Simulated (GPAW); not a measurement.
## How far to go with the k-point mesh at a smearing width of 0.02 eV: W (Im-3m, 1 atom in the cell)

```
W
1.0
   -1.57210     1.57210     1.57210
    1.57210    -1.57210     1.57210
    1.57210     1.57210    -1.57210
W
1
Cartesian
  0.00000   0.00000   0.00000
```

Method of the run: PBE, GPAW PAW datasets PBE (gpaw-data 1.0.1) (plane waves; GPAW).

Base settings: mode = pw; ecut = 600 eV; xc = PBE; kpts = 13 13 13; mesh shift (steps) = 0 0 0; occupations.name = fermi-dirac; occupations.width = 0.1 eV; nbands = -5; symmetry.symmorphic = false; symmetry.tolerance = 0.0005.

In this ladder: occupations.width = 0.02 eV.

The count of work is k-points × plane waves × bands × iterations; it is no time. Core times come from one kind of shared machine, to one figure; runs under 30 s give none.

The starting cell has typed, rounded lattice constants, without a prior relaxation at this level. Its lattice was rescaled by up to half a per cent. Spin polarisation is off. In the base run, with a pressure of about 12 GPa the cell is away from its equilibrium volume at this level.

```csv
kpts,free energy less the last step's (meV/atom),pressure (GPa),count of work / last,core time / last (rough)
5 5 5,-48.25,12.01,0.0079,–
6 6 6,-51.67,10.04,0.013,–
8 8 8,1.37,12.61,0.021,–
9 9 9,-9.92,11.75,0.030,–
11 11 11,23.13,11.93,0.049,–
13 13 13,-13.68,11.69,0.067,–
16 16 16,-2.77,11.56,0.12,–
19 19 19,-1.58,11.71,0.17,–
24 24 24,-0.87,11.97,0.33,0.5
29 29 29,1.39,11.94,0.54,0.8
35 35 35,0.00,12.02,1.0,1
```

Coarsest kpts that holds the free energy within 5 meV/atom of the last step, with all finer ones: 16 16 16, at 0.12 of the last step's count of work; the step before is off by 14 meV/atom.

Coarsest kpts that holds the pressure within 0.5 GPa of the last step, with all finer ones: 9 9 9, at 0.030 of the last step's count of work; the step before is off by 0.59 GPa.
